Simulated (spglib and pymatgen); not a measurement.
# PrZnPO in R-3m

```cif
data_O6P6Pr6Zn6
_chemical_formula_sum 'Pr6 Zn6 P6 O6'
_space_group_name_H-M_alt 'R-3m :H'
_space_group_IT_number 166
_space_group_name_Hall '-R 3 2"'
_cell_length_a 4.02470
_cell_length_b 4.02470
_cell_length_c 31.40632
_cell_angle_alpha 90.000
_cell_angle_beta 90.000
_cell_angle_gamma 120.000
loop_
_atom_site_label
_atom_site_type_symbol
_atom_site_symmetry_multiplicity
_atom_site_Wyckoff_symbol
_atom_site_fract_x
_atom_site_fract_y
_atom_site_fract_z
_atom_site_occupancy
Pr1 Pr 6 c 0.00000 0.00000 0.38164 1
Zn1 Zn 6 c 0.00000 0.00000 0.19604 1
P1 P 6 c 0.00000 0.00000 0.11470 1
O1 O 6 c 0.00000 0.00000 0.30500 1
```

Task: Decompose the zone-centre vibrations into irreducible representations and say which are IR or Raman active.

Result: Point group -3m, 8 atoms in the primitive cell, 24 modes. Γ = 4A1g + 4Eg + 4A2u + 4Eu. Acoustic: A2u + Eu. IR active: 3A2u + 3Eu. Raman active: 4A1g + 4Eg. Silent: none. (Labels as in phonopy's character tables, standard setting.)

Coordinates from mp-13206 of the Materials Project (computed, not measured). Worked out with spglib and pymatgen to 0.01 Å.
